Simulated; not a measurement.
# Lattice dynamics of (SrS)1(CaSe)2 [001] superlattice, started as rocksalt type, part 2 of 2

Aim: the vibrations of (SrS)1(CaSe)2 [001] superlattice, started as rocksalt type, their spectra, and whether the structure is stable.

DFT PBEsol, scalar-relativistic, plane waves, PAW.

So far. Step 3 (Relaxing to small forces for the phonons): The largest force component left is 0.63 meV/Å and the pressure is 0.001 GPa, within the tolerances set. The cell now holds 25.73 Å³/atom. The relaxed cell has a = 4.174, c = 17.721 Å (conventional setting).

The structure was built from a prototype and need not be the compound's stable phase.

## 4. Zone-centre response (continued)

Activity x (w_L - w)^4 (n + 1)/w, 532 nm, 300 K; the tensors are static ones, while 532 nm light lies above the computed direct gap, where resonance would change the heights; modes without the macroscopic field alone. Lines of the Raman spectrum (strongest = 100):

| position (cm⁻¹) | relative intensity |
| --- | --- |
| 73 | 0.0 |
| 74 | 45 |
| 153 | 18 |
| 157 | 0.0 |
| 174 | 0.0 |
| 177 | 0.0 |
| 179 | 5.8 |
| 184 | 100 |
| 193 | 0.0 |
| 209 | 0.0 |

Before it was imposed, the acoustic sum rule was missed by 1.8e-4 eV/Å² and the charge sum rule by 0.019 e. Small misses are needed for a sound result but don't prove that mesh and cutoff are converged. The lowest optical mode is real, 72.7 cm⁻¹.

## 5. Isotope substitution, element Ca, natural mass 40.078 amu

An isotope changes the mass and not the force constants, so no new electronic calculation is needed; the shifts show which modes move this element.

The same force constants with the mass of Ca changed from 40.078 to 47.953 u (phonopy, no LO-TO term). Both lists are sorted by frequency; levels can cross, so a row need not hold one and the same mode. Modes under 3 cm⁻¹ are left out. Isotope shifts, by row:

| q | rank | natural mass (cm⁻¹) | changed mass (cm⁻¹) |
| --- | --- | --- | --- |
| 0 0 0 | 4 | 72.72 | 71.49 |
| 0 0 0 | 5 | 72.72 | 71.49 |
| 0 0 0 | 6 | 73.54 | 72.23 |
| 0 0 0 | 7 | 73.54 | 72.23 |
| 0 0 0 | 8 | 153.4 | 153.4 |
| 0 0 0 | 9 | 157.4 | 154.9 |
| 0 0 0 | 10 | 173.8 | 165.7 |
| 0 0 0 | 11 | 177 | 166.5 |
| 0 0 0 | 12 | 177 | 166.5 |
| 0 0 0 | 13 | 179.2 | 168 |
| 0 0 0 | 14 | 179.2 | 168.5 |
| 0 0 0 | 15 | 183.7 | 168.5 |
| 0 0 0 | 16 | 193.1 | 192.4 |
| 0 0 0 | 17 | 209.4 | 209.3 |
| 0 0 0 | 18 | 209.4 | 209.3 |

A mode of this element alone would shift by -8.58 %. The highest zone-centre frequency without the field goes from 209.4 to 209.3 cm⁻¹ (-0.0 %). The product of the frequency ratios over all optical modes at Γ is 0.623; the product rule, (m/m′)^(3k/2) (M′/M)^(3/2) with k = 2 such atoms and M the mass of the cell, gives 0.623.

## 6. Another isotope, element S, natural mass 32.06 amu

The same for S, from 32.06 to 33.97 u.

The same force constants with the mass of S changed from 32.060 to 33.968 u (phonopy, no LO-TO term). Both lists are sorted by frequency; levels can cross, so a row need not hold one and the same mode. Modes under 3 cm⁻¹ are left out. Isotope shifts, by row:

| q | rank | natural mass (cm⁻¹) | changed mass (cm⁻¹) |
| --- | --- | --- | --- |
| 0 0 0 | 4 | 72.72 | 72.46 |
| 0 0 0 | 5 | 72.72 | 72.46 |
| 0 0 0 | 6 | 73.54 | 73.54 |
| 0 0 0 | 7 | 73.54 | 73.54 |
| 0 0 0 | 8 | 153.4 | 153.4 |
| 0 0 0 | 9 | 157.4 | 157.3 |
| 0 0 0 | 10 | 173.8 | 172.8 |
| 0 0 0 | 11 | 177 | 177 |
| 0 0 0 | 12 | 177 | 177 |
| 0 0 0 | 13 | 179.2 | 179.2 |
| 0 0 0 | 14 | 179.2 | 179.2 |
| 0 0 0 | 15 | 183.7 | 183.7 |
| 0 0 0 | 16 | 193.1 | 189.3 |
| 0 0 0 | 17 | 209.4 | 204.7 |
| 0 0 0 | 18 | 209.4 | 204.7 |

A mode of this element alone would shift by -2.85 %. The highest zone-centre frequency without the field goes from 209.4 to 204.7 cm⁻¹ (-2.2 %). The product of the frequency ratios over all optical modes at Γ is 0.924; the product rule, (m/m′)^(3k/2) (M′/M)^(3/2) with k = 1 such atoms and M the mass of the cell, gives 0.924.

## 7. Another isotope, element Se, natural mass 78.971 amu

The same for Se, from 78.97 to 81.92 u.

The same force constants with the mass of Se changed from 78.971 to 81.917 u (phonopy, no LO-TO term). Both lists are sorted by frequency; levels can cross, so a row need not hold one and the same mode. Modes under 3 cm⁻¹ are left out. Isotope shifts, by row:

| q | rank | natural mass (cm⁻¹) | changed mass (cm⁻¹) |
| --- | --- | --- | --- |
| 0 0 0 | 4 | 72.72 | 72.37 |
| 0 0 0 | 5 | 72.72 | 72.37 |
| 0 0 0 | 6 | 73.54 | 72.58 |
| 0 0 0 | 7 | 73.54 | 72.58 |
| 0 0 0 | 8 | 153.4 | 150.7 |
| 0 0 0 | 9 | 157.4 | 156.8 |
| 0 0 0 | 10 | 173.8 | 173.2 |
| 0 0 0 | 11 | 177 | 176.1 |
| 0 0 0 | 12 | 177 | 176.1 |
| 0 0 0 | 13 | 179.2 | 178.2 |
| 0 0 0 | 14 | 179.2 | 178.2 |
| 0 0 0 | 15 | 183.7 | 183.7 |
| 0 0 0 | 16 | 193.1 | 192.6 |
| 0 0 0 | 17 | 209.4 | 209.4 |
| 0 0 0 | 18 | 209.4 | 209.4 |

A mode of this element alone would shift by -1.81 %. The highest zone-centre frequency without the field goes from 209.4 to 209.4 cm⁻¹ (+0.0 %). The product of the frequency ratios over all optical modes at Γ is 0.918; the product rule, (m/m′)^(3k/2) (M′/M)^(3/2) with k = 2 such atoms and M the mass of the cell, gives 0.918.

## 8. Isotope substitution, element Sr, natural mass 87.62 amu

The same for Sr, from 87.62 to 85.91 u.

The same force constants with the mass of Sr changed from 87.620 to 85.909 u (phonopy, no LO-TO term). Both lists are sorted by frequency; levels can cross, so a row need not hold one and the same mode. Modes under 3 cm⁻¹ are left out. Isotope shifts, by row:

| q | rank | natural mass (cm⁻¹) | changed mass (cm⁻¹) |
| --- | --- | --- | --- |
| 0 0 0 | 4 | 72.72 | 73.11 |
| 0 0 0 | 5 | 72.72 | 73.11 |
| 0 0 0 | 6 | 73.54 | 73.54 |
| 0 0 0 | 7 | 73.54 | 73.54 |
| 0 0 0 | 8 | 153.4 | 153.4 |
| 0 0 0 | 9 | 157.4 | 158.5 |
| 0 0 0 | 10 | 173.8 | 173.8 |
| 0 0 0 | 11 | 177 | 177 |
| 0 0 0 | 12 | 177 | 177 |
| 0 0 0 | 13 | 179.2 | 179.2 |
| 0 0 0 | 14 | 179.2 | 179.2 |
| 0 0 0 | 15 | 183.7 | 183.7 |
| 0 0 0 | 16 | 193.1 | 193.2 |
| 0 0 0 | 17 | 209.4 | 209.8 |
| 0 0 0 | 18 | 209.4 | 209.8 |

A mode of this element alone would shift by +0.99 %. The highest zone-centre frequency without the field goes from 209.4 to 209.8 cm⁻¹ (+0.2 %). The product of the frequency ratios over all optical modes at Γ is 1.023; the product rule, (m/m′)^(3k/2) (M′/M)^(3/2) with k = 1 such atoms and M the mass of the cell, gives 1.023.

## 9. What came out

```yaml
space_group_after_relaxation_within_0p01_a: I4/mmm
volume_per_atom: 25.7 Å³
gap_on_the_k_mesh: 1.99 eV
highest_optical_mode_at_the_zone_centre_no_lo_to_term: 209 cm⁻¹
top_of_the_zone_centre_spectrum_with_the_field: 275 cm⁻¹
lowest_optical_zone_centre_mode: 72.7 cm⁻¹
mean_high_frequency_dielectric_constant: 5.51
mean_static_dielectric_constant: 12.2
largest_born_charge_third_of_the_trace: -2.47 e
imaginary_modes_at_gamma_the_only_wavevector_solved: none
```

In words: The structure is stable against zone-centre distortions, since no mode there is imaginary; other wavevectors were not solved, so zone-boundary instabilities are untested. Without the field, the optical modes at Γ span 73 to 209 cm⁻¹. No dispersion was computed. The highest mode in this list at Γ, 209.4 cm⁻¹, is mostly motion of S (79 % of the kinetic energy). With the macroscopic field of the longitudinal modes the top of the zone-centre spectrum lies at 275 cm⁻¹, against 209 cm⁻¹ without it. Lattice motion raises the mean dielectric constant from 5.506 to 12.17. The strongest infrared line is at 177 cm⁻¹. Averaged over orientations, the strongest Raman line at 532 nm and 300 K is at 184 cm⁻¹. The tensors are the static, non-resonant ones, while 532 nm light (2.33 eV) lies above the computed gap. The starting cell was built on a prototype and not taken from a measurement, so the phase need not exist. These are harmonic frequencies at zero temperature: anharmonic shifts, linewidths and thermal expansion are left out.

Wall times in the study that this comes from, which may hold more runs than are used here (PBEsol, SrCa2Se2S, 6 atoms, cutoff 420 eV), all on 4 threads of Arm Neoverse V1, shared host:

| run | k-mesh | wall time |
| --- | --- | --- |
| SCF | 4×4×4 | 2.4 s |
| cell relaxation | 6×6×6 | 24 s |
| cell relaxation | 8×8×8 | 14 s |
| DFPT phonons and Raman tensors | 8×8×8 | 48 min |

[Logs are printed without paths, hosts, clocks, repeated set-up lines and the standing remarks that a program may print on its own settings, such as how far it seeks lower states.]

[Hosts, paths, dates, database ids (printed as entryN), source tags and the programs' standing remarks are cut or masked in the printed files.]
